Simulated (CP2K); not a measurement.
Worked example: self-consistent single point of KCl (I4mm, 2 atoms in the cell) in CP2K.

Computed with PBE, GPW, TZVP-MOLOPT-PBE-GTH basis, GTH-PBE potentials (POTENTIAL_UZH) (CP2K).

```
KCl
1.0
    4.43436     0.00000     0.00000
    2.21718     3.84027     0.00000
    2.21718     1.28009     3.62064
K Cl
1 1
Cartesian
  0.03536   0.02041  -0.02887
  4.43436   2.56018   1.81032
```

Reference input (self-consistent single point, DFT PBE, GPW, DZVP-MOLOPT-SR-GTH basis, GTH-PBE potentials (GTH_POTENTIALS)): CUTOFF = 500 Ry; REL_CUTOFF = 50 Ry; SMEAR/METHOD = FERMI_DIRAC; ELECTRONIC_TEMPERATURE = 232.09 K; KPOINTS/SCHEME = MONKHORST-PACK 3 3 3; XC_FUNCTIONAL = PBE; K/BASIS_SET = DZVP-MOLOPT-SR-GTH-q9; K/POTENTIAL = GTH-PBE-q9; Cl/BASIS_SET = DZVP-MOLOPT-SR-GTH-q7; Cl/POTENTIAL = GTH-PBE-q7; METHOD = GPW; EPS_DEFAULT = 1e-10. This run's input differs from it in these lines:

```diff
@@ -9,4 +9,4 @@
   &DFT
-    BASIS_SET_FILE_NAME BASIS_MOLOPT
-    POTENTIAL_FILE_NAME GTH_POTENTIALS
+    BASIS_SET_FILE_NAME BASIS_MOLOPT_UZH
+    POTENTIAL_FILE_NAME POTENTIAL_UZH
     &QS
@@ -73,3 +73,3 @@
     &KIND K
-      BASIS_SET DZVP-MOLOPT-SR-GTH-q9
+      BASIS_SET TZVP-MOLOPT-PBE-GTH-q9
       POTENTIAL GTH-PBE-q9
@@ -77,3 +77,3 @@
     &KIND Cl
-      BASIS_SET DZVP-MOLOPT-SR-GTH-q7
+      BASIS_SET TZVP-MOLOPT-PBE-GTH-q7
       POTENTIAL GTH-PBE-q7
```

Output (repeated stretches shortened):

```
 SCF WAVEFUNCTION OPTIMIZATION

  Step     Update method      Time    Convergence         Total energy    Change
     1 NoMix/Diag. 0.30E+00      -     2.37408137       -43.3698272666 -4.34E+01
     2 Broy./Diag. 0.30E+00      -     0.02137195       -42.7889890378  5.81E-01
     3 Broy./Diag. 0.30E+00      -     0.08694472       -43.1335659049 -3.45E-01
     4 Broy./Diag. 0.30E+00      -     0.01025275       -43.4149059774 -2.81E-01
     5 Broy./Diag. 0.30E+00      -     0.00840095       -43.3689821563  4.59E-02
     6 Broy./Diag. 0.30E+00      -     0.00267536       -43.3854970108 -1.65E-02
   [... 5 lines left out ...]
    12 Broy./Diag. 0.30E+00      -     0.00000529       -43.3802580703  2.31E-05
    13 Broy./Diag. 0.30E+00      -     0.00000124       -43.3802548866  3.18E-06
    14 Broy./Diag. 0.30E+00      -     0.00000119       -43.3802534191  1.47E-06
    15 Broy./Diag. 0.30E+00      -     0.00000039       -43.3802504921  2.93E-06
  *** SCF run converged in    15 steps ***

  Overlap energy of the core charge distribution:               0.00000000000000
  Self energy of the core charge distribution:                -94.10493637360662
  Core Hamiltonian energy:                                     21.87885658311734
  Hartree energy:                                              36.17763289401815
  Exchange-correlation energy:                                 -7.33180359561168
  Electronic entropic energy:                                  -0.00000000000000
  Fermi energy:                                                 0.14517263631416

  Total energy:                                               -43.38025049208282
  Total energy (extrapolated to T->0):                        -43.38025049208282

                     Mulliken Population Analysis

   [... lines left out ...]

 STRESS| Analytical stress tensor [bar]
 STRESS|                        x                   y                   z
 STRESS|      x        1.05419959734E+04   2.03854515006E+02  -2.88276362467E+02
 STRESS|      y        2.03854515006E+02   1.03066856249E+04  -1.66424143748E+02
 STRESS|      z       -2.88276362467E+02  -1.66424143748E+02   1.04243861434E+04
 STRESS| 1/3 Trace                                             1.04243559139E+04
```

The run converged in 15 iterations. Against the reference run the pressure goes from 1.19 to 1.04 GPa, the largest force hardly changes (0.075 to 0.074 eV/Å) and the gap on the mesh goes from 5.216 to 5.193 eV.

The starting cell has typed, rounded lattice constants, without a prior relaxation at this level. Its lattice was rescaled by up to half a per cent. One atom was moved a little off its site on purpose. Values carry the incompleteness of an atom-centred basis.
